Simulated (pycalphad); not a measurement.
## Effect of Al content in Ce-Al

Source of the numbers: pycalphad with the COST 507 light-alloy database (1999); pressure 1 atm. The data set is of 1999 and partly superseded. Phase fractions are per mole of atoms.

```
alloy              liquidus (°C)  first solid  solidus (°C)              phases at 302 °C
-----------------  -------------  -----------  ------------  ----------------------------
Ce-1.835Al (wt.%)            675       FCC_A1           584   FCC_A1 0.65, AL_CEND3H 0.35
Ce-3.977Al (wt.%)            637    AL_CEND3H           584   AL_CEND3H 0.71, FCC_A1 0.29
Ce-6.508Al (wt.%)            ___    AL_CEND3H           668                           ___
Ce-9.545Al (wt.%)            826      AL_CEND           668  AL_CEND3H 0.58, AL_CEND 0.42
```

**Question.** Complete the blanks.

**Answer.** 
- Ce-6.508Al (wt.%), liquidus (°C): 683
- Ce-6.508Al (wt.%), phases at 302 °C: AL_CEND3H 0.94, AL_CEND 0.06

Database names, with the compositions (at.%) that they take in these runs: AL_CEND3H: Ce 75 Al 25; AL_CEND: Ce 50 Al 50. FCC_A1 is fcc.
